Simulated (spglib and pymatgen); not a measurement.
Simulated powder pattern, Cu Kα1, λ = 1.54056 Å (kinematic, ideal powder, no thermal factors, no anomalous dispersion; the 14 strongest lines at most, above 1 %, up to 2θ = 90°):

| 2θ (°) | I/Imax (%) |
|---|---|
| 13.54 | 9.4 |
| 20.59 | 8.1 |
| 31.18 | 11 |
| 31.48 | 15 |
| 32.09 | 100 |
| 34.97 | 66 |
| 35.25 | 20 |
| 42.60 | 18 |
| 50.29 | 9.8 |
| 50.91 | 8.7 |
| 55.68 | 8.4 |
| 65.55 | 19 |
| 67.98 | 16 |
| 86.02 | 8.2 |

### Question
Pick the candidate that matches the pattern.
A. Dy5BiPt2, I4/mcm (No. 140), a = b = 7.8010 Å, c = 13.6378 Å, α = β = γ = 90.00°
B. Dy5BiPd2, I4/mcm (No. 140), a = b = 7.8072 Å, c = 13.6284 Å, α = β = γ = 90.00°
C. DyCdAu, P-62m (No. 189), a = b = 7.6668 Å, c = 3.9727 Å, α = β = 90.00°, γ = 120.00°
D. Dy5BiAu2, I4/mcm (No. 140), a = b = 8.1068 Å, c = 13.0723 Å, α = β = γ = 90.00°

### Answer
D, Dy5BiAu2, I4/mcm (No. 140), a = b = 8.1068 Å, c = 13.0723 Å, α = β = γ = 90.00°

Other candidates: Dy5BiPd2, DFT-relaxed, Materials Project mp-1212882; Dy5BiPt2, DFT-relaxed, Materials Project mp-1212863; DyCdAu, DFT-relaxed, Materials Project mp-1206542.

Structure: Materials Project mp-1181507, relaxed with DFT. By spglib and pymatgen, symprec 0.01 Å.
